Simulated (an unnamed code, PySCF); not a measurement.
Species: sum formula SiClF₃, net charge 0, singlet state. SMILES: F[Si](F)(Cl)F
Coordinates optimised at B3LYP-D3(BJ)/def2-TZVP (unnamed code):
```
Si
F 1 1.5719
F 1 1.5719 2 108.49
F 1 1.5719 2 108.49 3 117.68
Cl 1 2.0098 2 110.43 3 -121.16
```
Charge 0, spin multiplicity 1.

PBE beside other levels, property by property. Cores are frozen in the correlated levels unless marked. Open shells are spin-unrestricted. Spin-orbit coupling is left out. No relativistic terms. CBS(X,Y): correlation extrapolated as X^-3; Hartree-Fock from the larger set (for Q and 5 zeta extrapolated as (X+1)exp(-9√X)). [CCSD(T)-MP2]/basis is that difference in the basis named. Rows marked 298 K are enthalpies with B3LYP-D3(BJ) harmonic zero-point and thermal terms. Atomisation energies are electronic, to ground-state atoms; the column to compare with has the core term from cc-pwCVTZ added, other frozen-core levels have none. Frequencies are from the unnamed code or PySCF. The coupled-cluster column (unnamed code) is a level with limits of its own: (a) RI-MP2/CBS(cc-pV(T+d)Z,cc-pV(Q+d)Z)+[CCSD(T)-MP2]/cc-pV(T+d)Z; (b) CCSD(T)/CBS(cc-pV(Q+d)Z,cc-pV(5+d)Z).

```tsv
property	PBE0/def2-TZVPD (unnamed code)	B2PLYP-D3(BJ)/def2-TZVPD (unnamed code + dftd3)	CCSD(T)/cc-pV(T+d)Z (unnamed code)	coupled cluster
Cl-Si bond dissociation enthalpy, 298 K, to F[Si](F)F + Cl atom (kcal/mol)	114.5	114.7	115.7	119.9 (a)
F-Si bond dissociation enthalpy, 298 K, to F[Si](F)Cl + F atom (kcal/mol)	153.9	158.1	159.2	164.1 (a)
atomisation energy (kcal/mol)	510.1	516.6	507.0	530.4 (b)
```

Q: What does PBE/def2-TZVPD (unnamed code) give for each property, and on which side of coupled cluster does it fall?

A: 
- Cl-Si bond dissociation enthalpy, 298 K, to F[Si](F)F + Cl atom: PBE lies 6.7 kcal/mol below coupled cluster; PBE gives 113.2 kcal/mol.
- F-Si bond dissociation enthalpy, 298 K, to F[Si](F)Cl + F atom: PBE lies 8.5 kcal/mol below coupled cluster; PBE gives 155.6 kcal/mol.
- atomisation energy: PBE lies 7.0 kcal/mol below coupled cluster; PBE gives 523.4 kcal/mol.
